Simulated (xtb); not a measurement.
disilanyl(trifluoro)silane (F3H5Si3), SMILES [Si](F)([SiH2][SiH3])(F)F. All values are semi-empirical tight-binding results from xtb (GFN2-xTB unless named), good for trends rather than for accurate numbers. Geometry optimised at GFN2-xTB. The values are those of a single conformer.

Optimised geometry:

Bonded distances (Å): Si1–Si2 2.325, Si1–H7 1.466, Si1–H8 1.466, Si1–H9 1.465, Si2–Si3 2.280, Si2–H10 1.474, Si2–H11 1.474, Si3–F4 1.594, Si3–F5 1.592, Si3–F6 1.595. Bond angles (°): Si2–Si1–H7 111.8, Si2–Si1–H8 111.8, Si2–Si1–H9 111.1, H7–Si1–H8 107.3, H7–Si1–H9 107.3, H8–Si1–H9 107.3, Si1–Si2–Si3 113.2, Si1–Si2–H10 112.6, Si1–Si2–H11 112.5, Si3–Si2–H10 107.0, Si3–Si2–H11 107.0, H10–Si2–H11 104.0, Si2–Si3–F4 114.4, Si2–Si3–F5 121.0, Si2–Si3–F6 114.1, F4–Si3–F5 101.5, F4–Si3–F6 101.6, F5–Si3–F6 101.5.
Charge 0, spin multiplicity 1.

```
Item                                            Value
--------------------------------------  -------------
orbital gap                                   4.17 eV
dipole moment                                  3.69 D
zero-point energy                       30.5 kcal/mol
G − E(el) at 298.15 K (modified RRHO)    7.5 kcal/mol
static polarisability (D4 model)           96.5 bohr³
solvation energy, GFN2-xTB/ALPB(water)  -1.0 kcal/mol
solvation energy, GFN2-xTB/ALPB(chcl3)  -3.3 kcal/mol
```

Task: Give the atomic charges and the Wiberg bond orders between heavy atoms. (Estimate from the structure and the level; the computed values follow.)

Result: charges (e) Si1 0.37, Si2 0.32, Si3 0.61, F4 -0.27, F5 -0.25, F6 -0.27, H7 -0.10, H8 -0.10, H9 -0.11, H10 -0.10, H11 -0.10. Bond orders Si1–Si2 0.85, Si2–Si3 0.79, Si3–F4 1.10, Si3–F5 1.12, Si3–F6 1.09.
